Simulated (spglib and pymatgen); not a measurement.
Total pair distribution g(r) of the ideal crystal, all pairs weighted alike, broadened by a Gaussian of σ = 0.08 Å:

```
r (Å) | g(r)
      2.9 |  0.00
      3.0 |  0.03
      3.1 | # 0.37
      3.2 | ##### 1.33
      3.3 | ############# 3.38
      3.4 | ############################## 7.79
      3.5 | ######################### 6.53
      3.6 | ######## 2.01
      3.7 | ## 0.60
      3.8 | ### 0.80
      3.9 | # 0.37
      4.0 |  0.04
      4.1 |  0.00
      4.2 |  0.00
      4.3 |  0.04
      4.4 | # 0.34
      4.5 | ### 0.76
      4.6 | ## 0.51
      4.7 | # 0.36
      4.8 | ### 0.68
      4.9 | ### 0.72
      5.0 | ### 0.69
      5.1 | ### 0.82
      5.2 | ### 0.72
      5.3 | # 0.19
      5.4 |  0.03
      5.5 | # 0.20
      5.6 | ## 0.56
      5.7 | ##### 1.21
      5.8 | ########### 2.76
      5.9 | ############ 3.09
      6.0 | ########## 2.61
```

To which candidate does the pair distribution belong?
A. SrCl2, Fm-3m (No. 225), a = b = c = 6.9995 Å, α = β = γ = 90.00°
B. SrHg3, Pnma (No. 62), a = 6.7906 Å, b = 9.9312 Å, c = 6.8670 Å, α = β = γ = 90.00°
C. SrO2, Pnma (No. 62), a = 8.5112 Å, b = 4.9470 Å, c = 4.7242 Å, α = β = γ = 90.00°
D. Sr3Hg2, P4/mbm (No. 127), a = b = 9.0121 Å, c = 4.4942 Å, α = β = γ = 90.00°

B, SrHg3, Pnma (No. 62), a = 6.7906 Å, b = 9.9312 Å, c = 6.8670 Å, α = β = γ = 90.00°

Other candidates: SrO2, DFT-relaxed, Materials Project mp-726705; Sr3Hg2, DFT-relaxed, Materials Project mp-13427; SrCl2, DFT-relaxed, Materials Project mp-23209.

Structure: Materials Project mp-1189701, relaxed with DFT. By spglib and pymatgen, symprec 0.01 Å.
